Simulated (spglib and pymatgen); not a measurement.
LiBeB: monoclinic, a = 3.7038 Å, b = 2.9987 Å, c = 5.7452 Å, α = 90.00°, β = 98.57°, γ = 90.00°.

Task: Give the spacings of the planes (-2 2 1) and (212) and the angle between them.

Result: d(-2 2 1) = 1.158 Å, d(212) = 1.301 Å, angle between normals 92.4°; both lie in the zone [1 2 -2].

Task: Give the spacings of the planes (-1 2 2) and (2 -1 3) and the angle between them.

Result: d(-1 2 2) = 1.275 Å, d(2 -1 3) = 1.137 Å, angle between normals 105.0°; both lie in the zone [8 7 -3].

Task: Give the spacings of the planes (2 2 -1) and (011) and the angle between them.

Result: d(2 2 -1) = 1.158 Å, d(011) = 2.652 Å, angle between normals 50.8°; both lie in the zone [3 -2 2].

Coordinates from mp-1018783 of the Materials Project (computed, not measured). By spglib and pymatgen, symprec 0.01 Å.
